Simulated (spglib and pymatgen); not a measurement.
# La2O3 structure problem

An unreduced description of a crystal follows.

```cif
data_La16O24
_chemical_formula_sum 'La16 O24'
_space_group_name_H-M_alt 'P 1'
_space_group_IT_number 1
_cell_length_a 16.06581
_cell_length_b 9.83826
_cell_length_c 9.83826
_cell_angle_alpha 109.471
_cell_angle_beta 35.264
_cell_angle_gamma 90.000
loop_
_space_group_symop_operation_xyz
  'x, y, z'
loop_
_atom_site_label
_atom_site_type_symbol
_atom_site_fract_x
_atom_site_fract_y
_atom_site_fract_z
_atom_site_occupancy
La1 La 0.64349 0.07671 0.48054 1
La2 La 0.14349 0.07671 0.48054 1
La3 La 0.89349 0.35519 0.25902 1
La4 La 0.39349 0.79823 0.70206 1
La5 La 0.86501 0.10519 0.50902 1
La6 La 0.36501 0.60519 0.00902 1
La7 La 0.14349 0.57671 0.98054 1
La8 La 0.92197 0.54823 0.95206 1
La9 La 0.64349 0.57671 0.98054 1
La10 La 0.61501 0.82671 0.78750 1
La11 La 0.67197 0.32671 0.17358 1
La12 La 0.11501 0.82671 0.78750 1
La13 La 0.42197 0.04823 0.45206 1
La14 La 0.89349 0.85519 0.75902 1
La15 La 0.17197 0.32671 0.17358 1
La16 La 0.39349 0.29823 0.20206 1
O1 O 0.87576 0.61408 0.27441 1
O2 O 0.15472 0.83512 0.49545 1
O3 O 0.11735 0.84444 0.04405 1
O4 O 0.13226 0.31830 0.46563 1
O5 O 0.91313 0.06548 0.67353 1
O6 O 0.10612 0.60285 0.28564 1
O7 O 0.40190 0.05057 0.73336 1
O8 O 0.63226 0.11408 0.26141 1
O9 O 0.65472 0.03934 0.69967 1
O10 O 0.41313 0.34444 0.95249 1
O11 O 0.37385 0.08794 0.28755 1
O12 O 0.88508 0.10285 0.22772 1
O13 O 0.41122 0.53934 0.68667 1
O14 O 0.61735 0.56548 0.76509 1
O15 O 0.90190 0.30707 0.98986 1
O16 O 0.87385 0.80898 0.00859 1
O17 O 0.60612 0.34635 0.02914 1
O18 O 0.16963 0.30898 0.91703 1
O19 O 0.38508 0.84635 0.97122 1
O20 O 0.91122 0.33512 0.48245 1
O21 O 0.66963 0.58794 0.19599 1
O22 O 0.37576 0.81830 0.47863 1
O23 O 0.68086 0.80707 0.93194 1
O24 O 0.18086 0.55057 0.67544 1
```

### Question
Find the space group, the conventional cell and the occupied Wyckoff positions.

### Answer
Cubic, point group m-3, Pearson symbol cI80, bixbyite structure; the primitive cell holds 40 atoms. Sites, in one of the equivalent choices of origin:

Space group Ia-3 (No. 206); a = b = c = 11.360 Å, α = β = γ = 90.00°

```tsv
atom	site	symmetry	x	y	z
La	24d	2..	0.0000	0.2500	0.4715
La	8b	.-3.	0.2500	0.2500	0.2500
O	48e	1	0.1105	0.3521	0.1218
```

Coordinates from mp-2292 of the Materials Project (computed, not measured). (spglib and pymatgen; tolerance 0.01 Å.)
